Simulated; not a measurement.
Space group I4/mcm (No. 140); a = 5.600 Å, b = 5.600 Å, c = 5.440 Å, α = 90.00°, β = 90.00°, γ = 90.00°

```tsv
atom	site	symmetry	x	y	z
Si	8h	m.2m	0.3489	0.1511	0.0000
Ru	4a	422	0.0000	0.0000	0.2500
```

All Ru atoms are moved by 0.15 Å along [111], the rest is kept.

Problem. Give the symmetry of the changed crystal and its independent sites.

Solution. Monoclinic, point group m (order 2, from 16), Pearson symbol mS12. Geometry alone; nothing is said of energy. Sites in one of the equivalent settings:

Space group Cm (No. 8); a = 5.440 Å, b = 7.919 Å, c = 4.804 Å, α = γ = 90.00°, β = 124.49°

| atom | site | symmetry | x | y | z |
|---|---|---|---|---|---|
| Si | 2a | m | 0.3489 | 0.5000 | 0.1979 |
| Si | 4b | 1 | 0.5000 | 0.1511 | 0.5000 |
| Si | 2a | m | 0.1511 | 0.0000 | 0.8021 |
| Ru | 4b | 1 | 0.0000 | 0.2500 | 0.9688 |

Relaxed structure: PBE, not spin-polarised, no dispersion term. This is a model phase: the elements were set into a structure type, and it need not exist. Analysis: spglib and pymatgen, 0.01 Å.
